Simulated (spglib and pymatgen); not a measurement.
```cif
data_Mg6Se3Te3
_chemical_formula_sum 'Mg6 Te3 Se3'
_space_group_name_H-M_alt 'R3m :H'
_space_group_IT_number 160
_space_group_name_Hall 'R 3 -2"'
_cell_length_a 4.42480
_cell_length_b 4.42480
_cell_length_c 21.70234
_cell_angle_alpha 90.000
_cell_angle_beta 90.000
_cell_angle_gamma 120.000
loop_
_atom_site_label
_atom_site_type_symbol
_atom_site_symmetry_multiplicity
_atom_site_Wyckoff_symbol
_atom_site_fract_x
_atom_site_fract_y
_atom_site_fract_z
_atom_site_occupancy
Mg1 Mg 3 a 0.00000 0.00000 0.99458 1
Mg2 Mg 3 a 0.00000 0.00000 0.50590 1
Te1 Te 3 a 0.00000 0.00000 0.12373 1
Se1 Se 3 a 0.00000 0.00000 0.62577 1
```

### Question
Compute the powder pattern for Cu Kα radiation (λ = 1.54184 Å).

### Answer
Simulated powder pattern, Cu Kα, λ = 1.54184 Å (kinematic, ideal powder, no thermal factors, no anomalous dispersion; the 30 strongest lines at most, above 1 %, up to 2θ = 90°):

| 2θ (°) | I/Imax (%) | hkl |
|---|---|---|
| 12.23 | 5.6 | (0003) |
| 23.58 | 4.4 | (1 0 -1 1) |
| 24.61 | 33 | (0006) |
| 24.64 | 100 | (0 1 -1 2) |
| 28.52 | 36 | (1 0 -1 4) |
| 31.13 | 3.0 | (0 1 -1 5) |
| 37.31 | 2.3 | (1 0 -1 7) |
| 40.75 | 37 | (0 1 -1 8) |
| 40.79 | 38 | (1 1 -2 0) |
| 42.74 | 1.6 | (1 1 -2 3) |
| 48.19 | 16 | (1 0 -1 10) |
| 48.22 | 31 | (1 1 -2 6) |
| 48.23 | 16 | (2 0 -2 2) |
| 50.46 | 2.5 | (0 0 0 12) |
| 50.52 | 7.2 | (0 2 -2 4) |
| 59.02 | 12 | (2 0 -2 8) |
| 64.89 | 6.1 | (0 1 -1 14) |
| 64.92 | 6.4 | (0 2 -2 10) |
| 64.96 | 13 | (1 2 -3 2) |
| 66.81 | 6.6 | (1 1 -2 12) |
| 66.86 | 6.3 | (2 1 -3 4) |
| 74.16 | 5.8 | (1 0 -1 16) |
| 74.23 | 12 | (1 2 -3 8) |
| 74.25 | 6.3 | (3 0 -3 0) |
| 79.49 | 1.2 | (0 0 0 18) |
| 79.54 | 3.4 | (2 0 -2 14) |
| 79.57 | 7.2 | (2 1 -3 10) |
| 79.59 | 7.0 | (3 0 -3 6)+(0 3 -3 6) |
| 88.27 | 3.8 | (0 2 -2 16) |
| 88.36 | 4.1 | (2 2 -4 0) |

The structure is the DFT-relaxed one (GGA, GGA+U or r2SCAN) of Materials Project entry mp-1222136. (spglib and pymatgen; tolerance 0.01 Å.)
